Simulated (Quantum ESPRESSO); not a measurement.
```yaml
crystal:
  lattice:
    - [0.00000, 4.10614, 4.10614]
    - [4.10614, 0.00000, 4.10614]
    - [4.10614, 4.10614, 0.00000]
  atoms:
    - { symbol: Ba, position: [0.25000, 0.25000, 0.25000] }
    - { symbol: Ba, position: [0.75000, 0.75000, 0.75000] }
    - { symbol: Mg, position: [0.50000, 0.50000, 0.50000] }
    - { symbol: Mo, position: [0.00000, 0.00000, 0.00000] }
    - { symbol: O, position: [0.76127, 0.23873, 0.23873] }
    - { symbol: O, position: [0.23873, 0.76127, 0.76127] }
    - { symbol: O, position: [0.23873, 0.76127, 0.23873] }
    - { symbol: O, position: [0.76127, 0.23873, 0.76127] }
    - { symbol: O, position: [0.23873, 0.23873, 0.76127] }
    - { symbol: O, position: [0.76127, 0.76127, 0.23873] }
```
Geometry: a computed entry of the Materials Project; it was not checked against measured cells. It is Ba2MgMoO6 in Fm-3m; whether this form has been observed was not checked. Stability against distortions was not tested. Forces on the atoms reach 0.46 eV/Å at this level. The run has no spin polarisation.

With PBE (a modified build of Quantum ESPRESSO; gradients by PAW reconstruction on its ground state; JTH PAW datasets, 22.5 Ha):

| quantity | PBE |
|---|---|
| Vzz O (a.u.) | 0.145 |

Cores are frozen. Against all-electron runs on small test molecules, this scheme's |Vzz| missed by −2 to +6 % on O.

What does the LDA, on its own JTH datasets and the same geometry, give?


```
quantity        LDA  LDA − PBE
------------  -----  ---------
Vzz O (a.u.)  0.128     -0.017
```

As single numbers, gradients under 0.02 a.u. lie near what cutoff and mesh leave (some 0.003 a.u. in our sweeps).
